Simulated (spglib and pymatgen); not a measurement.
The cell below is in an arbitrary setting: basis, origin, orientation and order of atoms are not standard.

```cif
data_Ba3Cr2O8
_chemical_formula_sum 'Ba3 Cr2 O8'
_space_group_name_H-M_alt 'P 1'
_space_group_IT_number 1
_cell_length_a 5.76292
_cell_length_b 7.90612
_cell_length_c 5.76292
_cell_angle_alpha 111.374
_cell_angle_beta 120.000
_cell_angle_gamma 90.000
loop_
_space_group_symop_operation_xyz
  'x, y, z'
loop_
_atom_site_label
_atom_site_type_symbol
_atom_site_fract_x
_atom_site_fract_y
_atom_site_fract_z
_atom_site_occupancy
Ba1 Ba 0.49531 0.35390 0.11686 1
Ba2 Ba 0.70127 0.97176 0.52877 1
Ba3 Ba 0.28936 0.73604 0.70495 1
Cr1 Cr 0.08803 0.13203 0.30229 1
Cr2 Cr 0.90260 0.57576 0.93144 1
O1 O 0.16653 0.36755 0.45929 1
O2 O 0.22140 0.04997 0.56903 1
O3 O 0.76923 0.65782 0.66470 1
O4 O 0.76923 0.65782 0.14687 1
O5 O 0.82410 0.34025 0.77443 1
O6 O 0.22140 0.04997 0.08685 1
O7 O 0.73922 0.04997 0.08685 1
O8 O 0.25140 0.65782 0.14687 1
```

Task: Find the space group, the conventional cell and the occupied Wyckoff positions.

Result: Trigonal, point group -3m, Pearson symbol hR13; the primitive cell holds 13 atoms. Sites, in one of the equivalent choices of origin:

Space group R-3m, hexagonal axes (No. 166); a = b = 5.7629 Å, c = 21.5157 Å, α = β = 90.00°, γ = 120.00°

```tsv
atom	site	symmetry	x	y	z
Ba	6c	3m	0.0000	0.0000	0.2060
Ba	3a	-3m	0.0000	0.0000	0.0000
Cr	6c	3m	0.0000	0.0000	0.4073
O	6c	3m	0.0000	0.0000	0.3288
O	18h	.m	0.1726	0.3452	0.1013
```

Coordinates from mp-18913 of the Materials Project (computed, not measured). (spglib and pymatgen; tolerance 0.01 Å.)
